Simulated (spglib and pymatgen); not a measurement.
# Lu2MgSe4 in Fd-3m

Space group Fd-3m, origin choice 1 (No. 227); a = b = c = 11.435 Å, α = β = γ = 90.00°

```tsv
atom	site	symmetry	x	y	z
Mg	8b	-43m	0.5000	0.5000	0.5000
Lu	16c	.-3m	0.1250	0.1250	0.1250
Se	32e	.3m	0.3691	0.3691	0.3691
```

### Question
How many optical modes are there at Γ, of which symmetry, and which show in IR and Raman spectra?

### Answer
Point group m-3m, 14 atoms in the primitive cell, 42 modes. Γ = A1g + Eg + T1g + 3T2g + 2A2u + 2Eu + 5T1u + 2T2u. Acoustic: T1u. IR active: 4T1u. Raman active: A1g + Eg + 3T2g. Silent: T1g + 2A2u + 2Eu + 2T2u. (Labels as in phonopy's character tables, standard setting.)

Structure: Materials Project mp-10191, relaxed with DFT. Worked out with spglib and pymatgen to 0.01 Å.
